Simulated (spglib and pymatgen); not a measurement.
```
CELL_PARAMETERS angstrom
      0.00000     7.27003     7.27003
      7.27003     0.00000     7.27003
      7.27003     7.27003     0.00000
ATOMIC_POSITIONS crystal
  Ce 0.79521 0.79521 0.20479
  Ce 0.20479 0.20479 0.79521
  Ce 0.20479 0.79521 0.79521
  Ce 0.79521 0.20479 0.20479
  Ce 0.79521 0.20479 0.79521
  Ce 0.20479 0.79521 0.20479
  Mg 0.82827 0.82827 0.51519
  Mg 0.17173 0.17173 0.48481
  Mg 0.17173 0.48481 0.17173
  Mg 0.82827 0.51519 0.82827
  Mg 0.82827 0.82827 0.82827
  Mg 0.17173 0.17173 0.17173
  Mg 0.48481 0.17173 0.17173
  Mg 0.51519 0.82827 0.82827
  Mg 0.62246 0.62246 0.13262
  Mg 0.37754 0.37754 0.86738
  Mg 0.37754 0.86738 0.37754
  Mg 0.62246 0.13262 0.62246
  Mg 0.62246 0.62246 0.62246
  Mg 0.37754 0.37754 0.37754
  Mg 0.86738 0.37754 0.37754
  Mg 0.13262 0.62246 0.62246
  Mg 0.00000 0.00000 0.50000
  Mg 0.50000 0.50000 0.00000
  Mg 0.50000 0.00000 0.00000
  Mg 0.00000 0.50000 0.50000
  Mg 0.00000 0.50000 0.00000
  Mg 0.50000 0.00000 0.50000
  Mg 0.50000 0.50000 0.50000
  As 0.00000 0.00000 0.00000
```

Question: Determine the space group and list the independent atoms.

Answer: Cubic, point group m-3m, Pearson symbol cF120; the primitive cell holds 30 atoms. Sites, in one of the equivalent choices of origin:

Space group Fm-3m (No. 225); a = b = c = 14.5401 Å, α = β = γ = 90.00°

```csv
atom,site,symmetry,x,y,z
Ce,24e,4m.m,0.0000,0.0000,0.2048
Mg,32f,.3m,0.1717,0.1717,0.1717
Mg,32f,.3m,0.3775,0.3775,0.3775
Mg,24d,m.mm,0.0000,0.2500,0.2500
Mg,4b,m-3m,0.5000,0.5000,0.5000
As,4a,m-3m,0.0000,0.0000,0.0000
```

The structure is the DFT-relaxed one (GGA, GGA+U or r2SCAN) of Materials Project entry mp-1192664. Worked out with spglib and pymatgen to 0.01 Å.
